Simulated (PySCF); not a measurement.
Gas-phase reaction: AsH2 = As + 2 H

Energies from PySCF, thermal terms from the rigid-rotor harmonic-oscillator model, ideal gas at 1 bar. † marks an energy on the PBE0/def2-TZVP geometry and frequencies; other levels use their own. CCSD(T) freezes the core. 6-31G* has spherical d functions here. Open shells (unrestricted): AsH2 (multiplicity 2), As (multiplicity 4), H (multiplicity 2). B3LYP is the form with VWN-RPA correlation. As: all electrons, no relativistic terms. AsH2: computed as isolated molecules; such fragments, hydroxides, amides, oligomers or adducts are transient or little studied in the gas. CCSD(T) isn't extrapolated to the basis-set limit; its ΔH°(298 K) is 510.2 kJ in def2-SVP and 549.8 kJ in def2-TZVPP. The harmonic model lacks anharmonicity and excited electronic states, which grow with temperature; levels with a mode under 35 cm⁻¹ are left out.

ΔH° and ΔS° at 298 K: B3LYP/6-31G* 572 kJ, 178 J/K; BLYP/def2-TZVP† 580 kJ, 178 J/K; CCSD(T)/def2-SVP† 510 kJ, 178 J/K; CCSD(T)/def2-TZVPP† 550 kJ, 178 J/K; M06-2X/def2-TZVP† 552 kJ, 178 J/K.

With the heat capacities included, give log10 K (1 bar) at 500, 800, 1200, 1400, 2000 K from B3LYP/6-31G*, BLYP/def2-TZVP†, CCSD(T)/def2-SVP†, CCSD(T)/def2-TZVPP†, M06-2X/def2-TZVP†.


| T (K) | B3LYP/6-31G* | BLYP/def2-TZVP† | CCSD(T)/def2-SVP† | CCSD(T)/def2-TZVPP† | M06-2X/def2-TZVP† |
|---|---|---|---|---|---|
| 500 | -50.3 | -51.1 | -43.8 | -48.0 | -48.2 |
| 800 | -27.6 | -28.1 | -23.5 | -26.1 | -26.2 |
| 1200 | -14.8 | -15.2 | -12.1 | -13.8 | -13.9 |
| 1400 | -11.1 | -11.4 | -8.8 | -10.3 | -10.4 |
| 2000 | -4.5 | -4.7 | -2.9 | -3.9 | -4.0 |
